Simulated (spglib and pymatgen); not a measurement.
**La3Pr(CoP)8: a form to analyse**

Data:

```cif
data_Co8La3P8Pr
_chemical_formula_sum 'La3 Pr1 Co8 P8'
_space_group_name_H-M_alt 'P 1'
_space_group_IT_number 1
_cell_length_a 3.75405
_cell_length_b 3.75405
_cell_length_c 22.52899
_cell_angle_alpha 90.000
_cell_angle_beta 90.000
_cell_angle_gamma 90.000
loop_
_space_group_symop_operation_xyz
  'x, y, z'
loop_
_atom_site_label
_atom_site_type_symbol
_atom_site_fract_x
_atom_site_fract_y
_atom_site_fract_z
_atom_site_occupancy
La1 La 0.00000 0.00000 0.24980 1
La2 La 0.00000 0.00000 0.75020 1
La3 La 0.50000 0.50000 0.50000 1
Pr1 Pr 0.50000 0.50000 0.00000 1
Co1 Co 0.00000 0.50000 0.12350 1
Co2 Co 0.00000 0.50000 0.87650 1
Co3 Co 0.50000 0.00000 0.12350 1
Co4 Co 0.50000 0.00000 0.87650 1
Co5 Co 0.50000 0.00000 0.37500 1
Co6 Co 0.50000 0.00000 0.62500 1
Co7 Co 0.00000 0.50000 0.37500 1
Co8 Co 0.00000 0.50000 0.62500 1
P1 P 0.50000 0.50000 0.17530 1
P2 P 0.50000 0.50000 0.82470 1
P3 P 0.00000 0.00000 0.42680 1
P4 P 0.00000 0.00000 0.57320 1
P5 P 0.50000 0.50000 0.67700 1
P6 P 0.50000 0.50000 0.32300 1
P7 P 0.00000 0.00000 0.92880 1
P8 P 0.00000 0.00000 0.07120 1
```

Task: Find the space group, the conventional cell and the occupied Wyckoff positions.

Result: Tetragonal, point group 4/mmm, Pearson symbol tP20; the primitive cell holds 20 atoms. Sites, in one of the equivalent choices of origin:

Space group P4/mmm (No. 123); a = 3.7540 Å, b = 3.7540 Å, c = 22.5290 Å, α = 90.00°, β = 90.00°, γ = 90.00°

```tsv
atom	site	symmetry	x	y	z
La	2g	4mm	0.0000	0.0000	0.2498
La	1d	4/mmm	0.5000	0.5000	0.5000
Pr	1c	4/mmm	0.5000	0.5000	0.0000
Co	4i	2mm.	0.0000	0.5000	0.1235
Co	4i	2mm.	0.0000	0.5000	0.3750
P	2h	4mm	0.5000	0.5000	0.1753
P	2g	4mm	0.0000	0.0000	0.4268
P	2h	4mm	0.5000	0.5000	0.3230
P	2g	4mm	0.0000	0.0000	0.0712
```

Structure: Materials Project mp-1223190, relaxed with DFT. Worked out with spglib and pymatgen to 0.01 Å.
